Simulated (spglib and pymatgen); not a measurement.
An unreduced description of a crystal follows.

```cif
data_Cl9Nb2S4Tl5
_chemical_formula_sum 'Cl9 Nb2 S4 Tl5'
_space_group_name_H-M_alt 'P 1'
_space_group_IT_number 1
_cell_length_a 10.02336
_cell_length_b 10.02336
_cell_length_c 10.02336
_cell_angle_alpha 42.177
_cell_angle_beta 74.730
_cell_angle_gamma 58.513
loop_
_space_group_symop_operation_xyz
  'x, y, z'
loop_
_atom_site_label
_atom_site_type_symbol
_atom_site_fract_x
_atom_site_fract_y
_atom_site_fract_z
_atom_site_occupancy
Cl1 Cl 0.71943 0.48671 0.21042 1
Cl2 Cl 0.32283 0.98818 0.79475 1
Cl3 Cl 0.32283 0.46764 0.31529 1
Cl4 Cl 0.99013 0.48671 0.48112 1
Cl5 Cl 0.61358 0.22791 0.84577 1
Cl6 Cl 0.90433 0.46764 0.89679 1
Cl7 Cl 0.23703 0.96911 0.21042 1
Cl8 Cl 0.90433 0.98818 0.37625 1
Cl9 Cl 0.50773 0.96911 0.48112 1
Nb1 Nb 0.20530 0.22791 0.43749 1
Nb2 Nb 0.02186 0.22791 0.25405 1
S1 S 0.01080 0.57839 0.09807 1
S2 S 0.21636 0.87743 0.59347 1
S3 S 0.01080 0.08299 0.59347 1
S4 S 0.21636 0.37283 0.09807 1
Tl1 Tl 0.99953 0.00886 0.01267 1
Tl2 Tl 0.56143 0.44696 0.01267 1
Tl3 Tl 0.61358 0.72791 0.34577 1
Tl4 Tl 0.66573 0.00886 0.67887 1
Tl5 Tl 0.22763 0.44696 0.67887 1
```

Reduce this cell to its standard setting and name the space group.

Orthorhombic, point group mmm, Pearson symbol oI40; the primitive cell holds 20 atoms. Sites, in one of the equivalent choices of origin:

Space group Immm (No. 71); a = 7.2131 Å, b = 9.7973 Å, c = 15.9329 Å, α = β = γ = 90.00°

```csv
atom,site,symmetry,x,y,z
Nb,4i,mm2,0.0000,0.0000,0.0917
Tl,8l,m..,0.0000,0.2190,0.3331
Tl,2d,mmm,0.0000,0.5000,0.0000
S,8n,..m,0.2477,0.1028,0.0000
Cl,8m,.m.,0.2397,0.0000,0.2092
Cl,8l,m..,0.0000,0.2588,0.1353
Cl,2c,mmm,0.0000,0.0000,0.5000
```

Coordinates from mp-555900 of the Materials Project (computed, not measured). Worked out with spglib and pymatgen to 0.01 Å.
